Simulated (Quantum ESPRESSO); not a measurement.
```xyz
18
Lattice="-4.1431 4.1431 4.1431 4.1431 -4.1431 4.1431 4.1431 4.1431 -4.1431" Properties=species:S:1:pos:R:3 pbc="T T T"
Be     4.1431     2.0716     0.0000
Be     2.0716     4.1431     0.0000
Be     0.0000     2.0716     4.1431
Be     2.0716     0.0000     4.1431
Be     0.0000     4.1431     2.0716
Be     4.1431     0.0000     2.0716
F      4.5976     1.1837     1.1837
F      1.1837     3.6886    -1.1837
F      3.6886    -1.1837     1.1837
F      2.9594     0.4545     2.9594
F      0.4545     2.9594     2.9594
F      1.1837     4.5976     1.1837
F      3.6886     1.1837    -1.1837
F     -1.1837     3.6886     1.1837
F     -1.1837     1.1837     3.6886
F      2.9594     2.9594     0.4545
F      1.1837     1.1837     4.5976
F      1.1837    -1.1837     3.6886
```
Geometry: a computed entry of the Materials Project; it was not checked against measured cells. It is BeF2 in I-43m; whether this form has been observed was not checked. Stability against distortions was not tested.

A lattice sum over point charges, one formal value an element (Be +2, F -1), with no Sternheimer factor, costs far less than a self-consistent run. Taken along the main axis of each site's self-consistent tensor, it gives:

```tsv
site	V along that axis, point charges (a.u.)
F (atoms 7, 8, 9, 10, 11, 12, …)	0.234
```

Problem. How do the values of a PBE PAW density (pw.x of a modified build of Quantum ESPRESSO, JTH datasets) with the all-electron reconstruction of Petrilli and co-workers compare?

Solution. 
| site | Vzz, PAW (a.u.) | PAW over point charges |
|---|---|---|
| F | 1.074 | 4.6 |
  Cores are frozen. Against all-electron runs on small test molecules, this scheme's |Vzz| missed by −6 to +4 % (−29 % in KF) on F.
